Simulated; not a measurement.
Input (RI-MP2/def2-TZVPP):
A basis named .json is the Basis Set Exchange file of that set.

Input for the program:
```yaml
crystal:
  periodic: [false, false, false]
  atoms:
    - {symbol: Au, position_ang: [-0.00126760, -0.00826380, -0.73958970]}
    - {symbol: Au, position_ang: [2.35265535, 0.00544869, 0.36574894]}
    - {symbol: Au, position_ang: [-2.35138774, 0.00281510, 0.37384076]}
basis:
  gaussian:
    orbitals: def2-TZVPP
    fitting: {mean_field: def2-universal-jkfit, correlation: def2-TZVPP-RIFIT.json}
magnetization: {spin_polarized: true, initial_magnetization: 1}
correlation: {method: mp2, electrons: outside_noble_gas}
```

Output:

```
Functional definition: HF
integrals: 0.16 GiB planned
741 factors; integrals over basis functions are off by at most 2.7e-1 eV
552 factors; integrals over basis functions are off by at most 7.3e-1 eV
mean field: 0.70 GiB planned
mean field evaluation 1: about -11002.1760 eV, gradient 2.4e1 eV
mean field evaluation 2: about -11003.4164 eV, gradient 1.8e1 eV
mean field evaluation 4: about -11004.3449 eV, gradient 1.0e0 eV
mean field evaluation 8: about -11004.3742 eV, gradient 2.6e-6 eV
mean field evaluation 16: about -11004.3735 eV, gradient 8.9e-2 eV
mean field -11004.37416565 eV, -404.4032915550 hartree, gradient 2.6e-6 eV, S^2 0.845366; 2 other end points of the search recorded, 0 dependent functions left out
12 core orbitals not correlated
reference -11004.37416565 eV, -404.4032915550 hartree; 17, 16 occupied and 139, 140 virtual orbitals, 552 factors
second order -32.38409616 eV of doubles, -0.00000000 eV of singles
Total energy: -11036.75826181 eV, -405.5933851380 hartree
```

The spin state was set by rule; other spins were not relaxed.
